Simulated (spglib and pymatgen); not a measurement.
Space group Amm2 (No. 38); a = 5.243 Å, b = 10.108 Å, c = 10.082 Å, α = β = γ = 90.00°

| atom | site | symmetry | x | y | z |
|---|---|---|---|---|---|
| K | 2a | mm2 | 0.0000 | 0.0000 | 0.6859 |
| K | 4d | m.. | 0.0000 | 0.3115 | 0.4924 |
| K | 4e | m.. | 0.5000 | 0.2499 | 0.2409 |
| K | 2a | mm2 | 0.0000 | 0.0000 | 0.3065 |
| Cl | 2b | mm2 | 0.5000 | 0.5000 | 0.4879 |
| Cl | 2b | mm2 | 0.5000 | 0.5000 | 0.9963 |
| O | 4d | m.. | 0.0000 | 0.2486 | 0.2423 |

All O atoms are moved by 0.15 Å along [001], the rest is kept.

Which space group has the crystal after this change?

Orthorhombic, point group mm2 (order 4, from 4), Pearson symbol oS20. (No energy is implied.) Sites in one of the equivalent settings:

Space group Amm2 (No. 38); a = 5.2430 Å, b = 10.1077 Å, c = 10.0819 Å, α = 90.00°, β = 90.00°, γ = 90.00°

| atom | site | symmetry | x | y | z |
|---|---|---|---|---|---|
| K | 2a | mm2 | 0.0000 | 0.0000 | 0.6859 |
| K | 4d | m.. | 0.0000 | 0.3115 | 0.4924 |
| K | 4e | m.. | 0.5000 | 0.2499 | 0.2409 |
| K | 2a | mm2 | 0.0000 | 0.0000 | 0.3065 |
| Cl | 2b | mm2 | 0.5000 | 0.5000 | 0.4879 |
| Cl | 2b | mm2 | 0.5000 | 0.5000 | 0.9963 |
| O | 4d | m.. | 0.0000 | 0.2486 | 0.2572 |

Structure: Materials Project mp-673798, relaxed with DFT. Worked out with spglib and pymatgen to 0.01 Å.
